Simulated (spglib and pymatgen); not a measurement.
Fe₂Mo₄C structure problem

Data:

```
Fe2Mo4C
1.0
    0.00000     5.66816     5.66816
    5.66816     0.00000     5.66816
    5.66816     5.66816     0.00000
Fe Mo C
8 16 4
Direct
  0.50616   0.83128   0.83128
  0.41872   0.41872   0.74384
  0.83128   0.50616   0.83128
  0.41872   0.41872   0.41872
  0.83128   0.83128   0.83128
  0.41872   0.74384   0.41872
  0.83128   0.83128   0.50616
  0.74384   0.41872   0.41872
  0.62500   0.62500   0.12500
  0.62500   0.12500   0.62500
  0.62500   0.62500   0.62500
  0.12500   0.62500   0.62500
  0.81117   0.81117   0.18883
  0.06117   0.06117   0.43883
  0.18883   0.18883   0.81117
  0.43883   0.43883   0.06117
  0.18883   0.81117   0.81117
  0.43883   0.06117   0.06117
  0.81117   0.18883   0.18883
  0.06117   0.43883   0.43883
  0.81117   0.18883   0.81117
  0.06117   0.43883   0.06117
  0.18883   0.81117   0.18883
  0.43883   0.06117   0.43883
  0.62500   0.12500   0.12500
  0.12500   0.12500   0.62500
  0.12500   0.62500   0.12500
  0.12500   0.12500   0.12500
```

**Question.** Find the space group, the conventional cell and the occupied Wyckoff positions.

**Answer.** Cubic, point group m-3m, Pearson symbol cF112; the primitive cell holds 28 atoms. Sites, in one of the equivalent choices of origin:

Space group Fd-3m, origin choice 1 (No. 227); a = b = c = 11.3363 Å, α = β = γ = 90.00°

| atom | site | symmetry | x | y | z |
|---|---|---|---|---|---|
| Fe | 32e | .3m | 0.3313 | 0.3313 | 0.3313 |
| Mo | 16c | .-3m | 0.1250 | 0.1250 | 0.1250 |
| Mo | 48f | 2.mm | 0.0000 | 0.0000 | 0.3112 |
| C | 16d | .-3m | 0.6250 | 0.6250 | 0.6250 |

Coordinates from mp-669355 of the Materials Project (computed, not measured). Worked out with spglib and pymatgen to 0.01 Å.
